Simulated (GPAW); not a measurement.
# Fe2 Cr2 Fe2 001: which magnetic order is lowest

Wanted: the moments of Fe2 Cr2 Fe2 001 and the energy of each order that was tried.

Program: GPAW 26.7.0. Level of theory: PBE; plane waves with GPAW's PAW setups, scalar-relativistic. Results are calculated unless marked as measured.

### Step 1. Starting point

The cell holds 6 atoms: 4 Fe and 2 Cr. Cell: a = 2.884 Å, b = 2.884 Å, c = 19.142 Å, α = 90.0°, β = 90.0°, γ = 90.0°. ideal sites on the substrate's mesh, layer spacings from atomic volumes, unrelaxed, 12 A of vacuum. Vacuum lies along c.

### Step 2. Order 1, typed as ferro ++++

Parallel moments need no larger cell; this start tests for a ferromagnetic state only.

order1.py reads:

```python
import json
import numpy as np
from ase import Atoms
from ase.parallel import paropen, parprint
from gpaw import GPAW

atoms = Atoms(['Fe', 'Fe', 'Cr', 'Cr', 'Fe', 'Fe'],
    cell=[[2.884, 0.0, 0.0],
         [0.0, 2.884, 0.0],
         [0.0, 0.0, 19.1416]],
    scaled_positions=[[0.0, 0.0, 0.313453],
         [0.5, 0.5, 0.38757],
         [0.0, 0.0, 0.462314],
         [0.5, 0.5, 0.537686],
         [0.0, 0.0, 0.61243],
         [0.5, 0.5, 0.686547]],
    pbc=True,
    magmoms=[2.6, 2.6, 0.0, 0.0, 2.6, 2.6])
atoms.calc = GPAW(mode={'name': 'pw', 'ecut': 450},
    xc='PBE',
    kpts={'size': (20, 20, 1), 'gamma': True},
    occupations={'name': 'fermi-dirac', 'width': 0.05},
    convergence={'density': 1e-05, 'energy': 1e-05},
    maxiter=250,
    mixer={'name': 'pulay', 'beta': 0.03, 'nmaxold': 8, 'weight': 100},
    symmetry={'tolerance': 1e-4},
    txt='order1.txt')
e = atoms.get_potential_energy(force_consistent=True)
res = {'free_energy': e, 'energy_sigma0': atoms.get_potential_energy(), 'fermi_energy': atoms.calc.get_fermi_level()}
res['moments'] = atoms.get_magnetic_moments().tolist()
res['total'] = atoms.get_magnetic_moment()
parprint('site moments (muB):', np.round(res['moments'], 3))
parprint(f"total moment: {res['total']:.3f} muB")
parprint(f'free energy: {e:.6f} eV')
atoms.calc.write('order1.gpw')
with paropen('results.json', 'w') as f:
    json.dump(res, f)
```

Launch:

```console
$ OMP_NUM_THREADS=1 mpirun -n 4 gpaw python order1.py > order1.log
```

Numbers of over 12 decimals in the logs are rounded to 6 here.

Output:

```text
site moments (muB): [ 2.865  1.892 -0.391 -0.391  1.892  2.865]
total moment: 8.837 muB
free energy: -51.579070 eV

--- order1.txt ---
Input parameters:
  mode=PW(ecut=450),
  convergence={'density': 1e-05, 'energy': 1e-05},
  kpts=MonkhorstPack(size=(20, 20, 1), gamma=True),
  maxiter=250,
  mixer=Pulay(name='pulay', nmaxold=8, beta=0.03, weight=100, sigma=0.015, g_ss=None),
  occupations=Occupations(name='fermi-dirac', width=0.05),
  symmetry=Symmetry(tolerance=0.0001),
  xc=XC(name='PBE')

Diagonalizing LCAO Hamiltonian
Converting LCAO to pw mode
   .------.
  /|      |
 * |      |
 | |      |
 | |      |
 | |      |
 | |      |
 | |      |
 | |      |
 | |  Fe  |
 | |      |
 Fe|      |
 | |  Cr  |
 | |      |
 | |      |
 Cr|      |
 | |  Fe  |
 | |      |
 Fe|      |
 | |      |
 | |      |
 | |      |
 | |      |
 | |      |
 | .------.
 |/      /
 *------*

Atoms  # Å, Bohr magnetons
|   | symbol |        x |        y |         z |    initial magnetic moments |
|---|--------|----------|----------|-----------|-----------------------------|
| 0 |     Fe | 0.000000 | 0.000000 |  5.999992 | ( 0.0000,  0.0000,  2.6000) |
| 1 |     Fe | 1.442000 | 1.442000 |  7.418710 | ( 0.0000,  0.0000,  2.6000) |
| 2 |     Cr | 0.000000 | 0.000000 |  8.849430 | ( 0.0000,  0.0000,  0.0000) |
| 3 |     Cr | 1.442000 | 1.442000 | 10.292170 | ( 0.0000,  0.0000,  0.0000) |
| 4 |     Fe | 0.000000 | 0.000000 | 11.722890 | ( 0.0000,  0.0000,  2.6000) |
| 5 |     Fe | 1.442000 | 1.442000 | 13.141608 | ( 0.0000,  0.0000,  2.6000) |

Unit cell  # Å
| periodic |        x |        y |         z |   lengths |    angles |
|----------|----------|----------|-----------|-----------|-----------|
|      yes | 2.884000 | 0.000000 |  0.000000 |  2.884000 | 90.000000 |
|      yes | 0.000000 | 2.884000 |  0.000000 |  2.884000 | 90.000000 |
|      yes | 0.000000 | 0.000000 | 19.141600 | 19.141600 | 90.000000 |

Number of symmetries: 8

BZ-sampling:
  Number of BZ points: 400
  Number of IBZ points: 66

  Monkhorst-Pack size: [20, 20, 1]
  Monkhorst-Pack shift: [0.025, 0.025, 0.0]

K-points  # in reciprocal-cell coordinates
|     |                                coordinates |     weight |
|-----|--------------------------------------------|------------|
|   0 | ( -0.00000000,  -0.00000000,   0.00000000) | 0.00250000 |
|   1 | (  0.05000000,  -0.00000000,   0.00000000) | 0.01000000 |
|   2 | (  0.05000000,   0.05000000,   0.00000000) | 0.01000000 |
|   3 | (  0.10000000,  -0.00000000,   0.00000000) | 0.01000000 |
|   4 | (  0.10000000,   0.05000000,   0.00000000) | 0.02000000 |
|   5 | (  0.10000000,   0.10000000,   0.00000000) | 0.01000000 |
|   6 | (  0.15000000,  -0.00000000,   0.00000000) | 0.01000000 |
|   7 | (  0.15000000,   0.05000000,   0.00000000) | 0.02000000 |
|   8 | (  0.15000000,   0.10000000,   0.00000000) | 0.02000000 |
|   9 | (  0.15000000,   0.15000000,   0.00000000) | 0.01000000 |
| ... |                                            |            |
|  65 | (  0.50000000,   0.50000000,   0.00000000) | 0.00250000 |

Plane wave coefficients: 3480
Cutoff: 450.000000 eV

Spin-components: 2 (collinear spins)
Bands:           37
Projectors:      36
Spin-degeneracy: 1
Datatype:        complex128

Parallelization:
  kpt:    4
  domain: 1
  band:   1

Density:
  Valence electrons: 44.0
  Components: 2
  Grid points: [15 15 96]
  Charge: 0.0  # |e|

Potential:
  Grid points: [15 15 96]

species:
  Fe:
    name:    Iron
    Z:       26.0
    valence: 8
    core:    18
    charge:  0.0  # [|e|]
    compensation charges:
      type: gauss
      rc: 0.33  # [Å]
      lmax: 2
    cutoffs:
      filter: 2.06  # [Å]
      core: 2.67  # [Å]
    projectors
    | kind |    occ | energy [eV] | rcut [Å] |
    |------|--------|-------------|----------|
    |   4s |  2.000 |      -5.291 |    1.164 |
    |   4p |  0.000 |      -1.326 |    1.058 |
    |   3d |  6.000 |      -7.505 |    1.058 |
    |    s |        |      21.920 |    1.164 |
    |    p |        |      25.885 |    1.058 |
    |    d |        |      19.706 |    1.058 |

    Using partial waves for Fe as LCAO basis

  Cr:
    name:    Chromium
    Z:       24.0
    valence: 6
    core:    18
    charge:  0.0  # [|e|]
    compensation charges:
      type: gauss
      rc: 0.35  # [Å]
      lmax: 2
    cutoffs:
      filter: 2.14  # [Å]
      core: 3.04  # [Å]
    projectors
    | kind |    occ | energy [eV] | rcut [Å] |
    |------|--------|-------------|----------|
    |   4s |  1.000 |      -4.007 |    1.164 |
    |   4p |  0.000 |      -0.989 |    1.217 |
    |   3d |  5.000 |      -2.913 |    1.111 |
    |    s |        |      23.205 |    1.164 |
    |    p |        |      26.223 |    1.217 |
    |    d |        |      24.299 |    1.111 |

    Using partial waves for Cr as LCAO basis

Reference energy: -195642.573299  # eV

eigensolver:
  PPCG
  Converge bands: occupied
  niter=2

density mixing:
  Pulay-Mixer
  Linear mixing parameters: 0.03
  Old densities: 8
  Fourier metric: weight=100, sigma=0.015

occupation numbers:
  Fermi-Dirac:
    width: 0.0500  # eV

poisson solver:
  ecut: 3600.000000  # eV

xc functional:
  name: PBE with 2 nearest neighbor stencil

convergence criteria:
- Maximum integral of absolute [dens]ity change: 1e-05 electrons / valence electron
- Maximum [total energy] change in last 3 cyles: 1e-05 eV / valence electron
- Maximum integral of absolute [eigenst]ate change: 4e-08 eV^2 / valence electron
maximum number of iterations: 250

SCF iterations
|iter     |      energy | eigst |  dens |  magmom |
|---------|-------------|-------|-------|---------|
|iter:   1|       0s |  -62.997423 | +0.44 |       | +10.4235|
|iter:   2|       7s |  -56.962740 | -0.80 | -0.48 | +10.3342|
|iter:   3|      13s |  -54.971764 | -1.30 | -0.59 | +10.3051|
|iter:   4|      19s |  -53.787117 | -1.59 | -0.71 | +10.2424|
|iter:   5|      26s |  -52.366045 | -0.63 | -0.78 | +10.0949|
|iter:   6|      32s |  -51.681639 | -1.54 | -0.81 | +10.0358|
|iter:   7|      39s |  -51.515643 | -2.48 | -0.94 | +10.0150|
|iter:   8|      45s |  -51.474294 | -2.69 | -1.01 |  +9.9750|
|iter:   9|      51s |  -51.429474 | -1.40 | -1.04 |  +9.7680|
|iter:  10|      57s |  -51.322248 | -1.95 | -1.22 |  +9.8353|
[... 52 iterations left out ...]
|iter:  63|     378s |  -51.542526c| -7.86c| -4.39 |  +8.8372|
|iter:  64|     382s |  -51.542527c| -7.62c| -4.51 |  +8.8372|
|iter:  65|     385s |  -51.542527c| -7.92c| -4.70 |  +8.8370|
|iter:  66|     388s |  -51.542527c| -8.33c| -4.75 |  +8.8371|
|iter:  67|     390s |  -51.542526c| -8.57c| -4.87 |  +8.8370|
|iter:  68|     394s |  -51.542526c| -8.55c| -4.82 |  +8.8370|
|iter:  69|     397s |  -51.542526c| -8.90c| -4.89 |  +8.8370|
|iter:  70|     400s |  -51.542526c| -8.91c| -4.93 |  +8.8371|
|iter:  71|     403s |  -51.542526c| -9.12c| -4.97 |  +8.8373|
|iter:  72|     406s |  -51.542526c| -8.73c| -5.05c|  +8.8373|

Converged in 72 steps
Energy contributions relative to reference atoms: (reference = -195642.573299)

Energy contributions:
  Kinetic:         -14.591384
  Coulomb:           5.021552
  Zero:              0.956021
  External:          0.000000
  Xc:              -42.892172
  Entropy:          -0.073087
  Spinorbit:         0.000000
  ----------------------------
  Free energy:     -51.579070
  Extrapolated:    -51.542526

dipole moment: (-21.214842, -21.214842, -0.000168)  # |e|*Ang

Total magnetic moment: (0.000000, 0.000000, 8.837313)

Local magnetic moments
|        x |        y |         z |
|----------|----------|-----------|
| 0.000000 | 0.000000 |  2.864952 |  # Fe   0
| 0.000000 | 0.000000 |  1.892049 |  # Fe   1
| 0.000000 | 0.000000 | -0.390840 |  # Cr   2
| 0.000000 | 0.000000 | -0.390954 |  # Cr   3
| 0.000000 | 0.000000 |  1.892068 |  # Fe   4
| 0.000000 | 0.000000 |  2.864950 |  # Fe   5

Fermi level: 2.649
Eigenvalues  # (at kpt = [-0.000, -0.000, 0.000])
| band index |      eig [eV] | occ [0-1] |      eig [eV] | occ [0-1] |
|------------|---------------|-----------|---------------|-----------|
|          0 |        -5.072 |     1.000 |        -5.052 |     1.000 |
|        ... |               |           |               |           |
|         15 |         0.500 |     1.000 |         2.331 |     0.998 |
|         16 |         0.629 |     1.000 |         2.331 |     0.998 |
|         17 |         0.633 |     1.000 |         2.402 |     0.993 |
|         18 |         1.044 |     1.000 |         2.817 |     0.033 |
|         19 |         1.131 |     1.000 |         2.835 |     0.024 |
|         20 |         1.131 |     1.000 |         2.953 |     0.002 |
|         21 |         1.170 |     1.000 |         2.953 |     0.002 |
|         22 |         1.170 |     1.000 |         3.057 |     0.000 |
|         23 |         1.558 |     1.000 |         3.141 |     0.000 |
|         24 |         1.672 |     1.000 |         3.544 |     0.000 |
|         25 |         2.354 |     0.997 |         3.680 |     0.000 |
|         26 |         2.354 |     0.997 |         3.723 |     0.000 |
|         27 |         2.759 |     0.099 |         3.723 |     0.000 |
|         28 |         2.892 |     0.008 |         3.766 |     0.000 |
|         29 |         2.925 |     0.004 |         4.242 |     0.000 |
|        ... |               |           |               |           |
|         36 |         6.139 |     0.000 |         6.283 |     0.000 |

No gap
No difference between direct/indirect transitions
```

The job ended after 7 min (4 MPI ranks of Arm Neoverse V1, shared host; peak memory 1.1 GiB; 28 min of CPU time).

Spin moment in the augmentation sphere by atom:

```
atom  spin moment in the augmentation sphere (μB)
 Fe1                                         2.86
 Fe2                                         1.89
 Cr3                                        -0.39
 Cr4                                        -0.39
 Fe5                                         1.89
 Fe6                                         2.86
```

This step gave:

```
magnetization : 8.837 μB
final state   : ferrimagnetic
```

After 72 cycles the largest moment stands at 2.86 μB.

(Part 1 of 2 ends here.)

[Logs and program files are shortened in this print: banners, set-up blocks, solver, clock and traceback lines can be left out without a mark of their own.]

[Logs are printed without paths, hosts, clocks, repeated set-up lines and the standing remarks that a program may print on its own settings, such as how far it seeks lower states.]

[Hosts, paths, dates, database ids (printed as entryN), source tags and the programs' standing remarks are cut or masked in the printed files.]

[Where a cell is said to come from a database of computed structures, the database is the Materials Project.]
